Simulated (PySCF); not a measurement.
Gas-phase reaction: 4 HCN + 4 H ⇌ 2 N₂ + C₄H₈ (isobutene)

Energies from PySCF (xtb for GFN2), thermal terms from the rigid-rotor harmonic-oscillator model, ideal gas at 1 bar. The comparison is the NASA 1993 polynomial table, which mixes measured and estimated data. † marks an energy on the PBE0/def2-TZVP geometry and frequencies; other levels use their own. MP2 freezes the core. 6-31G* has spherical d functions here. Open shells (unrestricted): H (multiplicity 2); the rest are closed-shell singlets. GFN2 has no spin-polarisation term. B3LYP is the form with VWN-RPA correlation. MP2 isn't extrapolated to the basis-set limit; its ΔH°(298 K) is -1323.7 kJ in def2-SVP and -1347.8 kJ in def2-TZVPP. The harmonic model lacks anharmonicity and excited electronic states, which grow with temperature; levels with a mode under 35 cm⁻¹ are left out. Internal rotation in C₄H₈ (isobutene) is treated as a harmonic vibration of one conformer, which makes the entropy rough.

```csv
level,"ΔH°(298 K), kJ",minus table,"ΔG°(1200 K), kJ"
table,-1429.1,-,-675.4
B3LYP/6-31G*,-1422.5,6.6,-668.4
B3LYP/def2-TZVP†,-1389.4,39.7,-636.8
BLYP/def2-TZVP†,-1326.7,102.4,-574.1
GFN2-xTB,-1336.9,92.2,-593.9
HF/6-31G*,-1206.2,222.9,-451.6
MP2/def2-SVP†,-1323.7,105.4,-571.1
PBE0/def2-SVP†,-1447.2,-18.1,-694.6
LDA/def2-TZVP†,-1564.7,-135.6,-812.1
```
